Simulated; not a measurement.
Computed results, one entry a study.

Random wurtzite alloy of AlN and GaN (72 atoms) in motion. The cell holds 72 atoms: 22 Al, 36 N and 14 Ga. Cell: a = 9.426 Å, b = 9.426 Å, c = 10.122 Å, α = 90.0°, β = 90.0°, γ = 120.0°. It derives from AlN (wurtzite) and GaN, repeated 3×3×2. wurtzite AlN, 3 x 3 x 2 conventional cells, 14 of 36 Al sites given to Ga at random (x = 0.389), lattice by Vegard's rule (a = 3.142 A, c = 5.061 A); not relaxed, displaced by a Gaussian of 0.02 A. The calculation used Kohn-Sham DFT, PBE, PAW (set soft_2), plane waves, with cutoff 420 eV, 1×1×1 k-mesh, Gaussian occupations, smearing width 0.05 eV in one of its runs. The mean temperature, second half is 822.5 K, the temperature swing, second half is 93.22 K and the slope of the conserved energy against time, by least squares is 0.3731 meV/atom/ps. The free energy per atom is -1092.6605 eV/atom, the density is 4.422 g/cm³ and the pressure is 6.454 GPa. The r.m.s. force component is 1.224 eV/Å. The spacing of highest filled and lowest empty level is 2.706 eV and the wall time of the 2 DFT runs is 22 min. It took 3 runs, 22 min in all on 4 threads of Arm Neoverse V2, shared host (the runs of this entry). Over the second half of 400 fs the temperature averages 822 K, rising from about 730 to 899 K (means over the first and last quarter of that half). The conserved energy stays within 0.30 meV/atom, peak to peak. The run spans 0.40 ps, too short for its means to be equilibrium values. One k-point samples the zone, so gaps and level spacings can miss the band edges. The pressure of 6.5 GPa is that of one thermal frame at a volume set beforehand, without the kinetic term. The host structure and its lattice constant were typed by rule, without a check against the phase diagram.

[Hosts, paths, dates, database ids (printed as entryN), source tags and the programs' standing remarks are cut or masked in the printed files.]
